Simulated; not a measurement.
# 1T-NiSeTe bilayer (AA) in a perpendicular field, part 4 of 4

Wanted: the out-of-plane response of the 1T-NiSeTe bilayer (AA). A positive field points along +c.

Plane-wave DFT, r2SCAN-D4, built-in PAW (the session's first sound run).

So far, equivalent conductor thickness p/(ε₀AE) (Å): step 9 (response, atoms held, r2SCAN-D4) 10.3; step 12 (LDA) 10.3; step 15 (PBE) 10.4; step 18 (r2SCAN) 10.3; step 22 (HSE06) 10.3.

### Step 23. Varying the input

This step: plane-wave DFT, r2SCAN-D4, built-in PAW.

A run with a changed input: it repeats the earlier run at 0.1 V/Å with scf.n_extra_bands to 8, scf.mixing.algorithm to anderson and scf.mixing.beta to 0.3.

Contents of input.yaml:

```yaml
crystal:
  lattice:
    - [3.6648676245, 0.0, 0.0]
    - [-1.8324338122, 3.1738684643, 0.0]
    - [0.0, 0.0, 25.7100621031]
  atoms:
    - { symbol: Te, position: [0.6666666667, 0.3333333333, 0.3500574975] }
    - { symbol: Ni, position: [0.0, 0.0, 0.4051591591] }
    - { symbol: Se, position: [0.3333333333, 0.6666666667, 0.4508103938] }
    - { symbol: Te, position: [0.6666666667, 0.3333333333, 0.5517425955] }
    - { symbol: Ni, position: [0.0, 0.0, 0.6040194342] }
    - { symbol: Se, position: [0.3333333333, 0.6666666667, 0.6499425025] }
kpoints:
  mp_grid: { grid: [18, 18, 1] }
  band_path:
    path: [[0, 0, 0], [0.5, 0, 0], [0.33333333, 0.33333333, 0], [0, 0, 0]]
    npoints: 16
hamiltonian:
  xc: r2scan
  dispersion: d4
scf:
  occupations: { method: fermi_dirac, width: 0.05 }
  convergence: { dr2_threshold: 1.0e-10 }
  n_extra_bands: 8
  mixing: { algorithm: anderson, beta: 0.3 }
efield:
  axis: 3
  dipole_correction: true
  ramp_position: 0.9572
  ramp_width: 0.0786
  amplitude: 0.1
output:
  write_potential: true
  write_density: true
  volumetric_format: npy
```

Started as:

```
> dft run input.yaml --threads 4 --pin off --max-ram 12288MiB --backend cpu --events-out ev --progress --plain --runs-dir out
```

Numbers of over 12 decimals in the logs are rounded to 6 here.

Output:

```text
[...]
Crystal: 6 atoms, lattice volume = 299.055 Å³
Basis set: ecut = 500 eV, 7605 PW (Γ), exchange–correlation on 108×108×768 points (64 copies of the dense FFT grid, shifted against one another)
Bands: 58, of which v1, the nominal top of the filled ones, is band 50 counted from 1 (49 counted from 0)
Symmetry: 6 space group operations
[...]
k-points: 37 of 324 (time reversal used)
[...]
SCF iter   1: F=—  HF=-36638.593516 eV  |F-HF|=—  |Δ(HF+E_count)|=         —  Δρ=1.16e-2  dr2=3.97e0  dr2_τ=8.82e-2  ethr=1.77e-3  p=-0.049 e·Å  D=-2.94e-2 V/Å  ΔV_dip=0.76 eV  dr2_dipole=1.78e0  V_vac-E_F(+/−)=6.56/3.50 eV  ⟨swp⟩=10.6  Hψ=9811  notcnv=0  defer=2
[...]
SCF iter  18: F=-36638.662047 eV  HF=-36638.662047 eV  |F-HF|=5.09e-11  |Δ(HF+E_count)|=  7.28e-11  Δρ=1.43e-7  dr2=8.00e-11  dr2_τ=3.16e-13  ethr=1.00e-12  p=0.014 e·Å  D=8.77e-3 V/Å  ΔV_dip=-0.23 eV  dr2_dipole=5.64e-12  V_vac-E_F(+/−)=5.95/3.87 eV  ⟨swp⟩=3.4  Hψ=4868  notcnv=0
SCF 1 converged in 18 iterations: F = -36638.662047 eV  dr2 = 8.00e-11
[...]
SCF converged after 18 iterations
[...]
Free energy (F): -36638.662047 eV
[...]
Internal energy: -36638.640850 eV  (E = F + TS)
E sigma→0 (E₀):  -36638.651448 eV
Entropy (-TS):   -0.021197 eV (-3.533 meV/atom)
Fermi energy:    1.967442 eV
Dipole field:    D = 0.008767 V/Å  (p = 0.014489 e·Å, saw-weighted, corrected)
Work function:   not extracted (applied field tilts the vacuum); planar V_es + V_field profile in the machine report
[...]
--- Band table (eV; the first three rows and the last of 37) ---
  k-point 0: bands = [... 46 lower, 1.7540, 2.0606, 2.0606, 2.7882, 3.5471, 3.5471, 3.8247, 3.8247, ... 4 higher]
  k-point 1: bands = [... 46 lower, 1.6809, 1.8496, 1.9975, 2.8601, 3.3344, 3.5177, 3.6349, 3.8191, ... 4 higher]
  k-point 2: bands = [... 46 lower, 1.4414, 1.4813, 1.8150, 2.5938, 3.1050, 3.2542, 3.4393, 3.8075, ... 4 higher]
  k-point 36: bands = [... 46 lower, -0.1157, 0.0131, 0.0884, 0.2621, 1.6472, 2.3951, 2.8816, 3.5547, ... 4 higher]
```

The job ended after 53 s (4 threads of Intel Xeon Platinum 8488C (Sapphire Rapids), shared host; peak memory 1.7 GiB; 3.4 min of CPU time).

This step gave:

* energy at zero smearing: -36638.6514 eV
* dipole along the normal: 0.01449 e·Å

Electronic bands along the path, in eV, zero at the Fermi level:

```csv
point,band 47,band 48,band 49,band 50,band 51,band 52,band 53,band 54
Γ,-0.21,0.09,0.09,0.82,1.58,1.58,1.86,1.86
halfway,-1.26,-1.15,-0.95,-0.24,0.03,1.23,1.29,1.80
M,-2.29,-2.27,-1.99,-1.27,0.55,1.04,1.22,1.75
halfway,-2.21,-2.07,-1.69,-1.48,0.25,0.51,1.00,1.53
K,-2.08,-1.95,-1.88,-1.71,-0.32,0.43,0.91,1.59
halfway,-1.58,-1.50,-0.94,-0.40,0.51,0.57,0.92,1.64
Γ,-0.21,0.09,0.09,0.82,1.58,1.58,1.86,1.86
```

```csv
quantity,this run,earlier run,difference
dipole along the normal (e·Å),0.01449,0.01449,-2.4e-6
```

The dipole moves by under 0.5 % or 5e-5 e·Å. The run took 18 SCF cycles against 16.

Of the bands kept, 4 cross the Fermi level on this path.

### Step 24. A changed input

An input spoilt on purpose, to show how the run answers: it repeats the earlier run at 0.1 V/Å with scf.occupations from method: fermi_dirac, width: 0.05 to method: fermi_dirac, width: 2.0, and scf.max_iter set to 80.

Changes to input.yaml since step 23:

```diff
@@ -21,6 +21,5 @@
 scf:
-  occupations: { method: fermi_dirac, width: 0.05 }
+  occupations: { method: fermi_dirac, width: 2.0 }
   convergence: { dr2_threshold: 1.0e-10 }
-  n_extra_bands: 8
-  mixing: { algorithm: anderson, beta: 0.3 }
+  max_iter: 80
 efield:
```

Output:

```text
band count auto-derived: 195 (N_el = 100.0; filled up to band 50; 60 by the electrons, moments and atoms)
[...]
Crystal: 6 atoms, lattice volume = 299.055 Å³
Basis set: ecut = 500 eV, 7605 PW (Γ), exchange–correlation on 108×108×768 points (64 copies of the dense FFT grid, shifted against one another)
Bands: 195, of which v1, the nominal top of the filled ones, is band 50 counted from 1 (49 counted from 0)
Symmetry: 6 space group operations
[...]
k-points: 37 of 324 (time reversal used)
[...]
SCF iter   1: F=—  HF=-36663.623768 eV  |F-HF|=—  |Δ(HF+E_count)|=         —  Δρ=5.11e-2  dr2=2.67e1  dr2_τ=4.40e-2  ethr=1.77e-3  p=-0.049 e·Å  D=-2.94e-2 V/Å  ΔV_dip=0.76 eV  dr2_dipole=1.14e1  V_vac-E_F(+/−)=5.75/2.70 eV  ⟨swp⟩=9.4  Hψ=38497  notcnv=0
[...]
SCF iter  14: F=-36662.423382 eV  HF=-36662.423382 eV  |F-HF|=1.67e-10  |Δ(HF+E_count)|=   6.39e-7  Δρ=1.68e-7  dr2=7.78e-11  dr2_τ=5.56e-13  ethr=1.00e-12  p=0.100 e·Å  D=6.06e-2 V/Å  ΔV_dip=-1.56 eV  dr2_dipole=9.19e-15  V_vac-E_F(+/−)=8.99/8.26 eV  ⟨swp⟩=11.9  Hψ=53077  notcnv=0
WARN: efield: at this solve's end the planar-averaged density reaches 5.89e-4 e/Å³ inside the ramp window [0.9183, 0.0747] (bound 1e-5 e/Å³); the window's nearer edge stands 6.90 Å from this solve's nearest atom along the axis. Its free energy, forces, stress, dipole, levels and responses can be off, and this figure does not tell by how much. The cell may have no vacuum along `efield.axis`. A short vacuum, a low `basis.ecutwfc` or `basis.ecutrho_ratio` and negative occupations (`scf.occupations.method`) can put density there. See the manual's quickstart, § The vacuum guard
SCF 1 converged in 14 iterations: F = -36662.423382 eV  dr2 = 7.78e-11
[...]
WARN: The input density's exchange-correlation potential varies sharply where the density is thin. Do not read a vacuum level from v_tot or v_xc, or from such a field of the output density. On a cell that repeats whose density bears no net charge and no dipole along the vacuum's axis use v_es (v_loc + v_h of the components); under efield.dipole_correction with no amplitude use v_es + v_field, which holds any external [...]
SCF converged after 14 iterations
Free energy (F): -36662.423382 eV
[...]
Internal energy: -36616.921835 eV  (E = F + TS)
E sigma→0 (E₀):  -36639.672609 eV
Entropy (-TS):   -45.501547 eV (-7583.591 meV/atom)
Fermi energy:    0.493812 eV
Dipole field:    D = 0.060611 V/Å  (p = 0.100171 e·Å, saw-weighted, corrected)
Work function:   not extracted (applied field tilts the vacuum); planar V_es + V_field profile in the machine report
[...]
Vacuum region:   at the solve's end the planar-averaged density reaches 5.89e-4 e/Å³ inside the ramp window [0.9183, 0.0747] (bound 1e-5 e/Å³)
[...]
--- Band table (eV; the first three rows and the last of 37) ---
  k-point 0: bands = [... 46 lower, -0.4091, -0.1551, -0.1551, 0.8812, 1.3603, 1.3603, 1.6184, 1.6184, ... 141 higher]
  k-point 1: bands = [... 46 lower, -0.4963, -0.3780, -0.2311, 0.9163, 1.1438, 1.3419, 1.4232, 1.6117, ... 141 higher]
  k-point 2: bands = [... 46 lower, -0.7501, -0.7322, -0.4428, 0.4910, 0.8559, 1.1721, 1.2783, 1.6016, ... 141 higher]
  k-point 36: bands = [... 46 lower, -2.8165, -2.7673, -2.4397, -2.3937, -0.6795, 0.0331, 0.6756, 1.3590, ... 141 higher]
```

Run time: 3.2 min. Hardware: 4 threads; peak memory 3.7 GiB; 12 min of CPU time.

| quantity | this run | earlier run | difference |
| --- | --- | --- | --- |
| dipole along the normal (e·Å) | 0.1002 | 0.01449 | 0.086 |

It moves by +0.0857 e·Å.

With this change the program also warns of density in the ramp of the sawtooth; these numbers are not the system's.

### Step 25. Summary of results

```
gap without field                          : none
work function, upper face                  : 5.34 eV
step between the vacuum levels             : 0.802 eV
equivalent conductor thickness, atoms held : 10.3 Å
equivalent conductor thickness, LDA        : 10.3 Å
equivalent conductor thickness, PBE        : 10.4 Å
equivalent conductor thickness, r2SCAN     : 10.3 Å
equivalent conductor thickness, HSE06      : 10.3 Å
```

What this shows: The induced dipole equals that of a perfect conductor 10.27 Å thick, while the outer atoms lie 7.71 Å apart. The two faces differ: the vacuum level above lies 0.80 eV higher than the one below. Across the functionals the thickness runs from 10.26 to 10.35 Å; those runs use a coarser k-mesh, so they are to be compared with each other. There is no gap over 0.03 eV, with or without the field. The main runs have no spin polarisation; a magnetic state could lie lower and would change these results. Spin-orbit coupling is left out, which matters for the bands of elements this heavy.

[Logs are printed without paths, hosts, clocks, repeated set-up lines and the standing remarks that a program may print on its own settings, such as how far it seeks lower states.]

[Hosts, paths, dates, database ids (printed as entryN), source tags and the programs' standing remarks are cut or masked in the printed files.]

[Maps of the electrostatic potential energy from the program leave out the sawtooth potential of an applied field or a dipole correction, so their vacuum need not be flat; planar profiles and work functions include it.]
